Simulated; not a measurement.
NaMg+, closed-shell singlet (lowest of 2S+1 = 1, 3 at CCSD(T)/def2-TZVPP on PBE0 minima; our sources give no spin for the ground state, which may be another), most abundant isotopes (22.9898 and 23.9850 u). Constants from fifth-degree fits in 1/R to seven points on the lowest solution found; no spin–orbit coupling, no relativity up to Kr; ω_e x_e and α_e move by some per cent with the fit.

Correlated levels freeze the inner cores; with def2 sets outer-core shells near the valence are correlated too.

The values were computed with Gaussian orbitals. Each number belongs to the level named beside it.

| level | r_e (Å) | ω_e (cm⁻¹) | ω_e x_e (cm⁻¹) | α_e (cm⁻¹) |
|---|---|---|---|---|
| PBE/def2-TZVPP | 3.2078 | 151.7 | 1.10 | 0.00137 |
| CCSD(T)/def2-QZVPP | 3.2074 | 155.9 | 1.07 | 0.00126 |

### Question
Derive the rotational constants, the centrifugal constant, the fundamental, the zero-point energy and the force constant.

### Answer

μ = 11.73843 u.
- PBE/def2-TZVPP: B_e = 16.8576/(μ r_e²) = 0.13957 cm⁻¹; B₀ = B_e − α_e/2 = 0.13888 cm⁻¹; D = 4B_e³/ω_e² = 4.72e-07 cm⁻¹; fundamental ω_e − 2ω_e x_e = 150 cm⁻¹; zero-point energy ω_e/2 − ω_e x_e/4 = 76 cm⁻¹; k = μ(2πcω_e)² = 15.9 N/m; the line J = 1 ← 0 at 2B₀ = 8.327 GHz
- CCSD(T)/def2-QZVPP: B_e = 16.8576/(μ r_e²) = 0.13960 cm⁻¹; B₀ = B_e − α_e/2 = 0.13897 cm⁻¹; D = 4B_e³/ω_e² = 4.48e-07 cm⁻¹; fundamental ω_e − 2ω_e x_e = 154 cm⁻¹; zero-point energy ω_e/2 − ω_e x_e/4 = 78 cm⁻¹; k = μ(2πcω_e)² = 16.8 N/m; the line J = 1 ← 0 at 2B₀ = 8.332 GHz

Doubts at one or more of the structures used: a restricted determinant that unrestricted orbitals would lower (CCSD(T)/def2-QZVPP).
